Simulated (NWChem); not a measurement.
System: C₃H₇B; SMILES C=CBC

Here is an NWChem input.

```
start job
memory heap 200 mb stack 900 mb global 1100 mb
geometry units angstroms noautosym nocenter noautoz
  B     -0.731014     0.636432    -0.056576
  H     -1.834482     1.110574    -0.121290
  C      0.478735     1.638995    -0.023513
  H      1.480587     1.199979     0.034728
  H      0.358173     2.327273     0.826905
  H      0.440949     2.286174    -0.912948
  C     -0.610359    -0.912248    -0.011587
  C      0.561055    -1.570424     0.058655
  H     -1.516052    -1.522021    -0.038056
  H      0.627166    -2.657519     0.088984
  H      1.512269    -1.042420     0.088847
end
basis spherical
  B library pcsseg-1
  H library pcsseg-1
  C library pcsseg-1
end
dft
  xc slater vwn_5
  iterations 150
end
property
  shielding 10 1 2 3 4 5 7 8 9 10 11
end
task dft property
```

The geometry was optimised at B3LYP/6-31G* (spherical d).

GIAO values for the isolated, static molecule; σ is the absolute isotropic shielding, δ = σ(reference) − σ with the isolated reference molecule computed at the same levels (11B: boron trifluoride, 13C: tetramethylsilane, 1H: tetramethylsilane).

Atoms are numbered as in the input.

**Question.** What results follow from this input? (LDA (Slater exchange, VWN5)/pcSseg-1, GIAO.) Quantities: δ B1 (ppm); δ H2 (ppm); δ C3 (ppm); δ C7 (ppm); δ C8 (ppm); δ H9 (ppm); δ H10 (ppm).

**Answer.** δ B1 (ppm): 68.6
δ H2 (ppm): 7.36
δ C3 (ppm): 10.8
δ C7 (ppm): 158.7
δ C8 (ppm): 158.5
δ H9 (ppm): 7.69
δ H10 (ppm): 6.87
